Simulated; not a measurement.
## Bands, cutoff and cost in G0W0 for CdBr2 (layers cut from the bulk crystal)

Aim: see how the G0W0 gap of CdBr2 (layers cut from the bulk crystal) on PBEsol moves with empty bands and screening cutoff, and what each rung costs.

Calculated with an electronic-structure code; G0W0 on PBEsol, plane waves, PAW.

### 1. Starting point

The cell holds 6 atoms: 4 Br and 2 Cd. Cell: a = 3.917 Å, b = 3.917 Å, c = 41.600 Å, α = 90.0°, β = 90.0°, γ = 120.0°. It derives from CdBr2. Regions: layer 1, 3 atoms (2 Br and 1 Cd); layer 2, 3 atoms (2 Br and 1 Cd). Vacuum lies along c.

The structure was relaxed with PBEsol-D3(BJ). The runs that relaxed it are not among those shown. The default PAW set here is soft_2. Its files were made with PBE. The Coulomb interaction is cut off across the vacuum.

### 2. 271 empty bands, screening to 36 eV

Now the one-shot GW correction: screening in the RPA, then the self-energy of the levels asked for.

Contents of input.yaml:

```yaml
crystal:
  lattice:
    - [3.916923109, 0.0, 0.0]
    - [-1.9584615545, 3.392154917, 0.0]
    - [0.0, 0.0, 41.6]
  atoms:
    - { symbol: Br, position: [0.0, 0.0, 0.389218264] }
    - { symbol: Cd, position: [0.3333333333, 0.6666666667, 0.4270368517] }
    - { symbol: Br, position: [0.6666666667, 0.3333333333, 0.4646310689] }
    - { symbol: Br, position: [0.0, 0.0, 0.5353627557] }
    - { symbol: Cd, position: [0.6666666667, 0.3333333333, 0.572966404] }
    - { symbol: Br, position: [0.3333333333, 0.6666666667, 0.610781736] }
  periodic: [true, true, false]
kpoints:
  mp_grid: { grid: [6, 6, 1] }
hamiltonian:
  xc: pbesol
scf:
  occupations: { method: fixed }
gw:
  n_empty_bands: 271
  ecut_chi: 36
  qp_bands: [v2, c2]
  qp_kpoints: band_edges
  screening: { model: contour_deformation }
```

Command:

```console
> dft run input.yaml --threads 4 --pin off --max-ram 17510MiB --backend cpu --events-out ev --progress --plain --runs-dir out
```

Numbers of over 12 decimals in the logs are rounded to 6 here.

Output:

```text
Engine: dft, aarch64-unknown-linux-gnu
Pseudopotentials: kind: paw
Pseudopotential: Br, paw, valence charge 7, recommended cutoff 420 eV (normal), Br.paw
Pseudopotential: Cd, paw, valence charge 20, recommended cutoff 420 eV (normal), Cd.paw
Functional definition: PBEsol
  exchange = pbesol_x
  correlation = pbesol_c
Crystal: 6 atoms, lattice volume = 552.731 Å³
Basis set: ecut = 420 eV, 10939 PW (Γ)
Bands: 41, of which v1, the nominal top of the filled ones, is band 34 counted from 1 (33 counted from 0)
Symmetry: 6 space group operations
Space group: P3m1 (ITA 156), of the structure as read, at distance tolerance 8.2e-5 Å
k-points: 7 of 36 (time reversal used)
Non-local potential: Br, projectors of the file, l = 0: 2, l = 1: 2, l = 2: 2
Non-local potential: Cd, projectors of the file, l = 0: 3, l = 1: 2, l = 2: 2, l = 3: 1
PAW form: soft (Blöchl's): semilocal exchange-correlation on the pseudo side does not see the compensation charge
PAW frozen core: Br, regenerated for the run's functional, and the local potential with it (the file was generated under x = pbe(κ = 0.804, μ = 0.219515), c = pbe(β = 0.066725))
PAW frozen core: Cd, regenerated for the run's functional, and the local potential with it (the file was generated under x = pbe(κ = 0.804, μ = 0.219515), c = pbe(β = 0.066725))
PAW one-centre angular grid: Br, 110 points (default); XC on 64 Gauss nodes
PAW one-centre angular grid: Cd, 590 points (default); XC on 64 Gauss nodes
Initial density: superposition of atomic densities (neutral atoms: chi_scale 0, normalization atom), corrected by the library's trained network
Initial wavefunctions: pseudopotential atomic-orbital guess
Functional: x = pbesol(κ = 0.804, μ = 0.123457), c = pbesol(β = 0.046)
SCF iter   1: F=—  HF=-27319.109552 eV  |F-HF|=—  |Δ(HF+E_count)|=         —  Δρ=1.80e-3  dr2=2.01e-2  ethr=1.77e-3  ⟨swp⟩=6.7  Hψ=1342  notcnv=0  defer=35
preconditioner: auto → Resta (q_TF=auto, 1.924 Å⁻¹)  ε∞=1.9  [insulator: Δε(μ)=3.045 eV  Ē_g=12.015 eV  n_scr=66 (ndim 8)  ℏωp=11.4 eV  f_vac=0.696  ε∞_Penn≈1.9  vacuum switching on, ρ_ref=1.0e-2 e/Å³]
SCF iter   2: F=—  HF=-27319.109597 eV  |F-HF|=—  |Δ(HF+E_count)|=   4.50e-5  Δρ=7.34e-4  dr2=3.06e-3  ethr=2.96e-5  ⟨swp⟩=3.4  Hψ=777  notcnv=0  defer=35
SCF iter   3: F=—  HF=-27319.109225 eV  |F-HF|=—  |Δ(HF+E_count)|=   3.72e-4  Δρ=1.63e-4  dr2=1.31e-4  ethr=4.51e-6  ⟨swp⟩=3.3  Hψ=591  notcnv=0  defer=35
SCF iter   4: F=—  HF=-27319.109254 eV  |F-HF|=—  |Δ(HF+E_count)|=   2.97e-5  Δρ=6.62e-5  dr2=7.79e-5  ethr=1.93e-7  ⟨swp⟩=3.3  Hψ=605  notcnv=0  defer=35
SCF iter   5: F=—  HF=-27319.109247 eV  |F-HF|=—  |Δ(HF+E_count)|=   6.97e-6  Δρ=2.30e-5  dr2=7.56e-6  ethr=1.15e-7  ⟨swp⟩=2.7  Hψ=423  notcnv=0  defer=35
SCF iter   6: F=—  HF=-27319.109248 eV  |F-HF|=—  |Δ(HF+E_count)|=   9.18e-7  Δρ=9.41e-6  dr2=6.37e-7  ethr=1.11e-8  ⟨swp⟩=3.1  Hψ=488  notcnv=0  defer=35
SCF iter   7: F=-27319.109248 eV  HF=-27319.109248 eV  |F-HF|=4.87e-8  |Δ(HF+E_count)|=   5.86e-8  Δρ=4.00e-6  dr2=7.97e-8  ethr=1.47e-10  ⟨swp⟩=29.3  Hψ=2258  notcnv=0
SCF 1 converged in 7 iterations: F = -27319.109248 eV  dr2 = 7.97e-8
  greatest PAW one-centre occupation: 1.000 electrons in one spin orbital (limit 2), on the Cd atom at site 1 (counted from 0), in its partial waves of l = 0
NSCF: frozen V_eff on 7 k-points
G₀W₀ screening: q 1/7
[... further progress lines ...]
SCF converged after 7 iterations
Free energy (F): -27319.109248 eV
Harris-Foulkes:  -27319.109248 eV  (|F-HF|=4.87e-8)
Internal energy: -27319.109248 eV  (E = F + TS)
E sigma→0 (E₀):  -27319.109248 eV
Fermi energy:    -7.080658 eV
--- Per-component energies (eV) ---
  E_band       = -1906.748889
  E_kinetic    = 1543.371229
  E_local      = -219784.633578  (includes V_loc(G=0)·N_el)
  E_nonlocal   = 358.968681
  E_hartree    = 108980.893513
  E_xc         = -1395.386302
  E_vxc        = -855.342266  (∫ρ·V_xc dr)
  E_paw        = -16842.500084  (= ΣΔE_a)
  E_vpaw       = -1130.925306  (= ΣTr[D̂ρ^β])
  E_aug_tail   = 0.000023  (compensation charges beyond the density's cutoff)
  E_ewald      = 99819.124268
  E_core_change = 1.053001  (= ΣΔE_core)
  E_smearing   = -0.000000  (= −TS)
  E_closure    = -0.000000  (closes the sum)
  Σ components = -27319.109248   (vs F -27319.109248, Δ=0.00e0)
--- Band table (eV; the first three rows and the last of 7) ---
  k-point 0: bands = [... 30 lower, -7.1685, -7.1685, -7.0807, -7.0807, -4.0095, -3.2693, -1.8427 (-1.8427°), -1.8390 (-1.8390°), ... 3 higher]
  k-point 1: bands = [... 30 lower, -7.7882, -7.3555, -7.2345, -7.1072, -3.1530, -2.8421, -0.9975 (-0.9975°), -0.9435 (-0.9436°), ... 3 higher]
  k-point 2: bands = [... 30 lower, -7.7579, -7.3477, -7.3339, -7.1664, -3.1091, -2.8655, -1.1796, -0.8423, ... 3 higher]
  k-point 6: bands = [... 30 lower, -7.8964, -7.6556, -7.6487, -7.4049, -2.6844, -2.6472, -0.0501, 0.1652, ... 3 higher]
  ° read free of the cell's end (the report's vacuum.weakly_bound_levels)
--- G₀W₀: contour deformation, 6 samples at zero and on the imaginary axis and 2 off it, 36 q-points, 271 empty bands' worth ---
  eigenvalues of the whole cell's RPA ε∞ on this k-mesh (on a slab, of 1 + 4πα/V) = 1.2156, 2.0112, 2.0112; static W/v taken at q = 0 is 0.623745
  bands read: the sum over 305 bands ends inside a degenerate multiplet in 1 slot, whose members it reads at an even weight; the widest, k=0: bands 305 to 306 (counted from 1) at 1/2 each
  gw.qp_kpoints: band_edges: 7 of 7 stored k-points solved, in 1 pass; an edge of the gap read off the rows below is read off those points alone
    ik  band        ε_KS         Σx   Σc(E_QP)       V_xc       Z   E_QP_lin       E_QP  E_QP is
     0    33     -7.0807   -21.5954     2.6579   -18.2052  0.7885    -7.8215    -7.8129  root
     0    34     -7.0807   -21.5954     2.6579   -18.2052  0.7885    -7.8215    -7.8129  root
     0    35     -4.0095    -9.5736    -2.8677   -13.6417  0.8285    -2.7944    -2.8091  root
     0    36     -3.2693   -10.2298    -2.8818   -14.4353  0.8223    -1.9246    -1.9456  root
     1    33     -7.2345   -21.1869     2.6745   -17.7513  0.7854    -8.0054    -7.9957  root
     1    34     -7.1072   -21.3278     2.6488   -17.9502  0.7880    -7.8446    -7.8361  root
     1    35     -3.1530   -10.6593    -2.9487   -15.0020  0.8188    -1.7353    -1.7590  root
     1    36     -2.8421   -10.8437    -3.0279   -15.3480  0.8152    -1.3365    -1.3657  root
     2    33     -7.3339   -20.8921     2.7279   -17.3827  0.7847    -8.1259    -8.1154  root
     2    34     -7.1664   -21.3443     2.6726   -17.9231  0.7873    -7.9241    -7.9150  root
     2    35     -3.1091    -9.9791    -3.0990   -14.5494  0.8172    -1.6103    -1.6378  root
     2    36     -2.8655   -10.1036    -3.1484   -14.7559  0.8152    -1.3310    -1.3616  root
     3    33     -7.3736   -21.0778     2.7482   -17.5190  0.7841    -8.1958    -8.1842  root
     3    34     -7.1967   -21.4334     2.6889   -17.9830  0.7870    -7.9676    -7.9581  root
     3    35     -3.4533    -9.3853    -3.0359   -13.8169  0.8211    -2.0344    -2.0577  root
     3    36     -3.2256    -9.7016    -3.0674   -14.2091  0.8189    -1.7598    -1.7856  root
     4    33     -7.4911   -20.6564     2.7198   -17.1383  0.7841    -8.3005    -8.2894  root
     4    34     -7.1848   -21.0202     2.6863   -17.5853  0.7861    -7.9426    -7.9333  root
     4    35     -2.7078   -10.8535    -3.1532   -15.5775  0.8115    -1.1021    -1.1369  root
     4    36     -2.5888   -11.0997    -3.1731   -15.8636  0.8098    -0.9608    -0.9980  root
     5    33     -7.4448   -20.9463     2.7511   -17.3736  0.7832    -8.2784    -8.2664  root
     5    34     -7.3082   -21.0765     2.7239   -17.5684  0.7850    -8.1028    -8.0923  root
     5    35     -2.9366   -10.2034    -3.1057   -14.8221  0.8148    -1.3932    -1.4236  root
     5    36     -2.7801   -10.3853    -3.1445   -15.0786  0.8129    -1.1979    -1.2313  root
     6    33     -7.6487   -20.6397     2.7822   -17.0313  0.7809    -8.4874    -8.4748  root
     6    34     -7.4049   -20.9511     2.7416   -17.4055  0.7837    -8.2202    -8.2089  root
     6    35     -2.6844   -10.3666    -3.1705   -15.0994  0.8120    -1.0876    -1.1222  root
     6    36     -2.6472   -10.5228    -3.1806   -15.2861  0.8110    -1.0283    -1.0645  root
```

The job ended after 2.9 min (4 threads of Arm Neoverse V2, shared host; peak memory 3.7 GiB; 11 min of CPU time).

Numbers from this step:

* bands summed: 305
* plane waves in the screening matrix: 239
* q-points in the mesh: 36
* G0W0 gap on the mesh: 5.004 eV
* k of the valence top: 0, 0, 0
* k of the conduction bottom: 0, 0, 0
* starting gap on the mesh: 3.071 eV
* Z at the valence top: 0.7885
* Z at the conduction bottom: 0.8285
* least direct G0W0 gap on the computed points: 5.004 eV

The gap on the mesh goes from 3.07 eV to 5.00 eV, a correction of +1.93 eV. Between the two edge states, bare exchange in place of the xc potential would open the gap by 7.46 eV, and correlation takes back 5.53 eV.

### 3. 657 empty bands, screening to 65 eV

Bands and screening cutoff are moved together, since each hides the error of the other.

input.yaml: that of step 2 with these lines changed.

```diff
@@ -19,5 +19,6 @@
   occupations: { method: fixed }
+  convergence: { dr2_threshold: 1.0e-10 }
 gw:
-  n_empty_bands: 271
-  ecut_chi: 36
+  n_empty_bands: 657
+  ecut_chi: 65.0
   qp_bands: [v2, c2]
```

Output:

```text
[...]
Crystal: 6 atoms, lattice volume = 552.731 Å³
Basis set: ecut = 420 eV, 10939 PW (Γ)
Bands: 41, of which v1, the nominal top of the filled ones, is band 34 counted from 1 (33 counted from 0)
[... 1 set-up line left out ...]
[...]
k-points: 7 of 36 (time reversal used)
[...]
SCF iter   1: F=—  HF=-27319.109552 eV  |F-HF|=—  |Δ(HF+E_count)|=         —  Δρ=1.80e-3  dr2=2.01e-2  ethr=1.77e-3  ⟨swp⟩=6.7  Hψ=1342  notcnv=0  defer=35
[...]
SCF iter  11: F=-27319.109248 eV  HF=-27319.109248 eV  |F-HF|=2.22e-10  |Δ(HF+E_count)|=  2.00e-10  Δρ=4.34e-8  dr2=7.64e-12  ethr=1.00e-12  ⟨swp⟩=27.4  Hψ=2277  notcnv=0
SCF 1 converged in 11 iterations: F = -27319.109248 eV  dr2 = 7.64e-12
[...]
NSCF: frozen V_eff on 7 k-points
G₀W₀ screening: q 1/7
[... further progress lines ...]
SCF converged after 11 iterations
Free energy (F): -27319.109248 eV
[...]
Internal energy: -27319.109248 eV  (E = F + TS)
E sigma→0 (E₀):  -27319.109248 eV
Fermi energy:    -7.080619 eV
[...]
--- Band table (eV; the first three rows and the last of 7) ---
  k-point 0: bands = [... 30 lower, -7.1684, -7.1684, -7.0806, -7.0806, -4.0095, -3.2693, -1.8428 (-1.8428°), -1.8391 (-1.8391°), ... 3 higher]
  k-point 1: bands = [... 30 lower, -7.7882, -7.3555, -7.2345, -7.1072, -3.1530, -2.8421, -0.9976 (-0.9976°), -0.9436 (-0.9436°), ... 3 higher]
  k-point 2: bands = [... 30 lower, -7.7579, -7.3476, -7.3339, -7.1664, -3.1091, -2.8655, -1.1796, -0.8423, ... 3 higher]
  k-point 6: bands = [... 30 lower, -7.8964, -7.6555, -7.6487, -7.4048, -2.6844, -2.6471, -0.0501, 0.1652, ... 3 higher]
  ° read free of the cell's end (the report's vacuum.weakly_bound_levels)
[...]
0    33     -7.0806   -21.5953     2.4491   -18.2052  0.7816    -8.0360    -8.0216  root
     0    34     -7.0806   -21.5953     2.4491   -18.2052  0.7816    -8.0360    -8.0216  root
     0    35     -4.0095    -9.5737    -3.0996   -13.6418  0.8243    -3.0322    -3.0411  root
     0    36     -3.2693   -10.2299    -3.1478   -14.4354  0.8176    -2.1992    -2.2116  root
     1    33     -7.2345   -21.1868     2.4666   -17.7512  0.7787    -8.2194    -8.2033  root
     1    34     -7.1072   -21.3277     2.4349   -17.9502  0.7811    -8.0643    -8.0499  root
     1    35     -3.1530   -10.6593    -3.2405   -15.0021  0.8138    -2.0372    -2.0508  root
     1    36     -2.8421   -10.8437    -3.3442   -15.3480  0.8101    -1.6656    -1.6821  root
[...]
6    33     -7.6487   -20.6397     2.5889   -17.0313  0.7751    -8.6877    -8.6680  root
     6    34     -7.4048   -20.9511     2.5405   -17.4055  0.7776    -8.4279    -8.4099  root
     6    35     -2.6844   -10.3667    -3.5307   -15.0993  0.8070    -1.4637    -1.4825  root
     6    36     -2.6471   -10.5229    -3.5457   -15.2861  0.8059    -1.4101    -1.4297  root
```

Run time: 17 min. Hardware: 4 threads; peak memory 9.8 GiB; 67 min of CPU time.

Numbers from this step:

* bands summed: 691
* plane waves in the screening matrix: 709
* q-points in the mesh: 36
* G0W0 gap on the mesh: 4.980 eV
* k of the valence top: 0, 0, 0
* k of the conduction bottom: 0, 0, 0
* starting gap on the mesh: 3.071 eV
* Z at the valence top: 0.7816
* Z at the conduction bottom: 0.8243
* least direct G0W0 gap on the computed points: 4.980 eV

Against the run with 6×6×1 mesh, 271 empty bands, screening to 36 eV, the gap moves by −0.02 eV.

### 4. Side by side

Times are wall times on 4 threads of Arm Neoverse V2, shared host, good to a factor of about two.

| mesh | files | frequency | bands summed | cutoff (eV) | start (eV) | G0W0 (eV) | time | host memory (GiB) |
| --- | --- | --- | --- | --- | --- | --- | --- | --- |
| 6×6×1 | default PAW | contour deformation | 305 | 36 | 3.071 | 5.004 | 2.9 min | 3.7 |
| 6×6×1 | default PAW | contour deformation | 691 | 65 | 3.071 | 4.980 | 17 min | 9.8 |

How the two edges are built up, in eV (the quasiparticle level is the starting level plus Σx plus Σc less Vxc):

| run | edge | start | Σx | Σc | Vxc | Z | QP |
| --- | --- | --- | --- | --- | --- | --- | --- |
| 305 bands | valence top | -7.08 | -21.60 | 2.66 | -18.21 | 0.79 | -7.81 |
| 305 bands | conduction bottom | -4.01 | -9.57 | -2.87 | -13.64 | 0.83 | -2.81 |
| 691 bands | valence top | -7.08 | -21.60 | 2.45 | -18.21 | 0.78 | -8.02 |
| 691 bands | conduction bottom | -4.01 | -9.57 | -3.10 | -13.64 | 0.82 | -3.04 |

### 5. Results

| Item | Value |
| --- | --- |
| 305 bands, 36 eV | 5.004 eV |
| 691 bands, 65 eV | 4.980 eV |
| estimated limit in bands and cutoff | 4.96 eV |
| mesh and start | 6×6×1, PBEsol |

What this shows: A line in one over the bands through the two rungs gives 4.96 eV, −0.02 eV from the top rung; with two points alone it is an unchecked estimate. The rungs stand 0.04 eV (305 bands) and 0.02 eV (691 bands) from it. From 305 to 691 bands the gap moves by −0.02 eV while the time grows 5.8-fold. Σc changes by −0.21 eV at the valence top and −0.23 eV at the conduction bottom, so the levels themselves move more than the gap between them. The mesh in the plane is coarse for a sheet; gap and any exciton binding can still move on denser ones. The many-body steps are scalar-relativistic: spin-orbit coupling is not in them.

[Paths, hosts, dates, memory and timing lines, banners, echoed tables and standing remarks are left out of the program output.]

[Logs are printed without paths, hosts, clocks, repeated set-up lines and the standing remarks that a program may print on its own settings, such as how far it seeks lower states.]

[Runs of the session that timed out or met a known fault of the program may be left out.]

[Cells called generated may have been cut or substituted from an entry of the Crystallography Open Database or the Materials Project.]

[Hosts, paths, dates, database ids (printed as entryN), source tags and the programs' standing remarks are cut or masked in the printed files.]
